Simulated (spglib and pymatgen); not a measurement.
# ZrFeSi in Pnma

```cif
data_Fe4Si4Zr4
_chemical_formula_sum 'Zr4 Fe4 Si4'
_space_group_name_H-M_alt 'Pnma'
_space_group_IT_number 62
_space_group_name_Hall '-P 2ac 2n'
_cell_length_a 6.48252
_cell_length_b 4.00989
_cell_length_c 6.93615
_cell_angle_alpha 90.000
_cell_angle_beta 90.000
_cell_angle_gamma 90.000
loop_
_atom_site_label
_atom_site_type_symbol
_atom_site_symmetry_multiplicity
_atom_site_Wyckoff_symbol
_atom_site_fract_x
_atom_site_fract_y
_atom_site_fract_z
_atom_site_occupancy
Zr1 Zr 4 c 0.01127 0.25000 0.69658 1
Fe1 Fe 4 c 0.34778 0.25000 0.43696 1
Si1 Si 4 c 0.20833 0.25000 0.10630 1
```

Question: Decompose the zone-centre vibrations into irreducible representations and say which are IR or Raman active.

Answer: Point group mmm, 12 atoms in the primitive cell, 36 modes. Γ = 6Ag + 3B1g + 6B2g + 3B3g + 3Au + 6B1u + 3B2u + 6B3u. Acoustic: B1u + B2u + B3u. IR active: 5B1u + 2B2u + 5B3u. Raman active: 6Ag + 3B1g + 6B2g + 3B3g. Silent: 3Au. (Labels as in phonopy's character tables, standard setting.)

Structure: Materials Project mp-1102452, relaxed with DFT. By spglib and pymatgen, symprec 0.01 Å.
